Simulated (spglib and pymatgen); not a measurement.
# Zr₂Au in I4/mmm

Space group I4/mmm (No. 139); a = b = 3.300 Å, c = 11.651 Å, α = β = γ = 90.00°

```
atom  site  symmetry       x       y       z
----  ----  --------  ------  ------  ------
Zr      4e       4mm  0.0000  0.0000  0.3403
Au      2a     4/mmm  0.0000  0.0000  0.0000
```

All Au atoms are moved by 0.15 Å along [100], the rest is kept.

Question: Give the symmetry of the changed crystal and its independent sites.

Answer: Orthorhombic, point group mm2 (order 4, from 16), Pearson symbol oI6. Geometry alone; nothing is said of energy. Sites in one of the equivalent settings:

Space group Imm2 (No. 44); a = c = 3.3004 Å, b = 11.6509 Å, α = β = γ = 90.00°

| atom | site | symmetry | x | y | z |
|---|---|---|---|---|---|
| Zr | 4d | m.. | 0.0000 | 0.3403 | 0.0000 |
| Au | 2a | mm2 | 0.0000 | 0.0000 | 0.9546 |

Coordinates from mp-2348 of the Materials Project (computed, not measured). Worked out with spglib and pymatgen to 0.01 Å.
